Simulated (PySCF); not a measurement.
Gas-phase reaction: PH3 + 3 H2O → HPO3 + 4 H2

Computed with PySCF (xtb for GFN2) and rigid-rotor harmonic-oscillator thermochemistry at 1 bar. † marks an energy on the PBE0/def2-TZVP geometry and frequencies; other levels use their own. CCSD(T) freezes the core. 6-31G* has spherical d functions here. All species are closed-shell singlets. HPO3: computed as isolated molecules; such fragments, hydroxides, amides, oligomers or adducts are transient or little studied in the gas. CCSD(T) isn't extrapolated to the basis-set limit; its ΔH°(298 K) is 106.7 kJ in def2-SVP and 28.2 kJ in def2-TZVPP. The harmonic model lacks anharmonicity and excited electronic states, which grow with temperature; levels with a mode under 35 cm⁻¹ are left out. Internal rotation in HPO3 is treated as a harmonic vibration of one conformer, which makes the entropy rough.

ΔH° and ΔS° at 298 K: CCSD(T)/def2-SVP† 107 kJ, 25 J/K; GFN2-xTB -7 kJ, 32 J/K; HF/6-31G* 65 kJ, 22 J/K; HF/def2-TZVP† 38 kJ, 25 J/K.

Q: With the heat capacities included, give log10 K (1 bar) at 800, 1200, 1600, 1800, 2500 K from CCSD(T)/def2-SVP†, GFN2-xTB, HF/6-31G*, HF/def2-TZVP†.

A: 
| T (K) | CCSD(T)/def2-SVP† | GFN2-xTB | HF/6-31G* | HF/def2-TZVP† |
|---|---|---|---|---|
| 800 | -4.9 | 2.9 | -2.3 | -0.4 |
| 1200 | -2.0 | 3.3 | -0.3 | 0.9 |
| 1600 | -0.5 | 3.7 | 0.8 | 1.7 |
| 1800 | 0.0 | 3.8 | 1.2 | 2.0 |
| 2500 | 1.2 | 4.1 | 2.1 | 2.6 |
